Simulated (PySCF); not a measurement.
Gas-phase reaction: InI3 + Cl + 3 H = InCl + 3 HI

Method: PySCF energies plus ideal-gas RRHO corrections (1 bar). † marks an energy on the PBE0/def2-TZVP geometry and frequencies. MP2 and CCSD(T) freeze the core. Open shells (unrestricted): Cl (multiplicity 2), H (multiplicity 2); the rest are closed-shell singlets. Spin-orbit splitting is ignored; it lowers the true energy and changes the entropy of Cl. I, In: scalar-relativistic def2 core potential, no spin-orbit coupling. MP2 isn't extrapolated to the basis-set limit. CCSD(T) isn't extrapolated to the basis-set limit.

| level | ΔH°(298 K), kJ |
|---|---|
| BLYP/def2-TZVP† | -717 |
| CCSD(T)/def2-SVP† | -609 |
| CCSD(T)/def2-TZVPP† | (withheld) |
| MP2/def2-SVP† | -548 |
| MP2/def2-TZVPP† | -618 |
| r2SCAN/def2-TZVP† | (withheld) |
| LDA/def2-TZVP† | (withheld) |
| ωB97X-V/def2-TZVP† | (withheld) |

Q: What belongs in the gaps?

A: 
- CCSD(T)/def2-TZVPP†, ΔH°(298 K), kJ: -663
- r2SCAN/def2-TZVP†, ΔH°(298 K), kJ: -646
- LDA/def2-TZVP†, ΔH°(298 K), kJ: -736
- ωB97X-V/def2-TZVP†, ΔH°(298 K), kJ: -650
